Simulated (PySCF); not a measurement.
C4H4Cl2, SMILES C=C(Cl)C(=C)Cl. Atoms are numbered in the order given.

```xyz
10

C      1.8187     0.4410     0.0000
C      0.4843     0.5564     0.0000
Cl    -0.2295     2.1635     0.0000
C     -0.4843    -0.5564     0.0000
C     -1.8187    -0.4410     0.0000
Cl     0.2295    -2.1635     0.0000
H      2.4550     1.3263     0.0000
H      2.2815    -0.5454     0.0000
H     -2.2815     0.5454     0.0000
H     -2.4550    -1.3263     0.0000
```

The structure is a stationary point at B3LYP-D3(BJ)/def2-SVP. One conformer was computed; it need not be the lowest.

Calculation: PBE/def2-TZVP (PySCF).

ESP charges are fitted to the potential on shells at 1.4 to 2.0 van der Waals radii. Atomic charges (e):

```json
[
 {"atom": "C1", "meta-Löwdin": "[?]", "IAO": "-0.32", "Mulliken": "-0.27", "ESP fit": "-0.40"},
 {"atom": "C2", "meta-Löwdin": "[?]", "IAO": "-0.01", "Mulliken": "0.09", "ESP fit": "0.09"},
 {"atom": "Cl3", "meta-Löwdin": "[?]", "IAO": "-0.02", "Mulliken": "-0.10", "ESP fit": "-0.07"},
 {"atom": "C4", "meta-Löwdin": "[?]", "IAO": "-0.01", "Mulliken": "0.09", "ESP fit": "0.09"},
 {"atom": "C5", "meta-Löwdin": "[?]", "IAO": "-0.32", "Mulliken": "-0.27", "ESP fit": "-0.40"},
 {"atom": "Cl6", "meta-Löwdin": "[?]", "IAO": "-0.02", "Mulliken": "-0.10", "ESP fit": "-0.07"},
 {"atom": "H7", "meta-Löwdin": "[?]", "IAO": "0.17", "Mulliken": "0.14", "ESP fit": "0.19"},
 {"atom": "H8", "meta-Löwdin": "[?]", "IAO": "0.18", "Mulliken": "0.14", "ESP fit": "0.18"},
 {"atom": "H9", "meta-Löwdin": "[?]", "IAO": "0.18", "Mulliken": "0.14", "ESP fit": "0.18"},
 {"atom": "H10", "meta-Löwdin": "[?]", "IAO": "0.17", "Mulliken": "0.14", "ESP fit": "0.19"}
]
```

Task: Complete the blanks. (Estimate from the structure and the level; the computed values follow.)

Result: 
- C1, meta-Löwdin: -0.26
- C2, meta-Löwdin: 0.02
- Cl3, meta-Löwdin: -0.05
- C4, meta-Löwdin: 0.02
- C5, meta-Löwdin: -0.26
- Cl6, meta-Löwdin: -0.05
- H7, meta-Löwdin: 0.14
- H8, meta-Löwdin: 0.15
- H9, meta-Löwdin: 0.15
- H10, meta-Löwdin: 0.14

Computed Mayer and Wiberg (Löwdin basis) orders of the bonds:
```json
[
 {"bond": "C1–C2", "Mayer": "1.79", "Wiberg": "2.04"},
 {"bond": "C2–Cl3", "Mayer": "1.07", "Wiberg": "1.60"},
 {"bond": "C2–C4", "Mayer": "1.03", "Wiberg": "1.25"},
 {"bond": "C4–C5", "Mayer": "1.79", "Wiberg": "2.04"},
 {"bond": "C4–Cl6", "Mayer": "1.07", "Wiberg": "1.60"},
 {"bond": "C1–H7", "Mayer": "0.94", "Wiberg": "0.88"},
 {"bond": "C1–H8", "Mayer": "0.93", "Wiberg": "0.87"},
 {"bond": "C5–H9", "Mayer": "0.93", "Wiberg": "0.87"},
 {"bond": "C5–H10", "Mayer": "0.94", "Wiberg": "0.88"}
]
```
